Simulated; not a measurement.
C2H2, SMILES `[C]=C` (excited triplet) (charge 0, multiplicity 3). This triplet is an excited state, 1.44 eV above the relaxed singlet at the level frozen-core full CI/6-31g // B3LYP-D3(BJ)/def2-TZVP.

Z-matrix (Å, degrees):
```
C
C 1 1.3090
H 1 1.0913 2 121.26
H 1 1.0913 3 117.48 2 180.00
```
Charge 0, spin multiplicity 3.

Frozen-core energies in cc-pVDZ from the program at a geometry from B3LYP-D3(BJ)/def2-TZVP; the HF reference has <S^2> = 2.34 and the T1 diagnostic is 0.052.

| level | energy (Ha) | difference from CCSDTQ (mHa) |
|---|---|---|
| HF | -76.74072 | 236.93 |
| MP2 | -76.92937 | 48.28 |
| CCSD | -76.96768 | 9.96 |
| CCSD(T) | -76.97552 | 2.13 |
| CCSDT | -76.97713 | 0.51 |
| CCSDT(Q) | -76.97769 | -0.05 |
| CCSDTQ | -76.97764 | 0.00 |
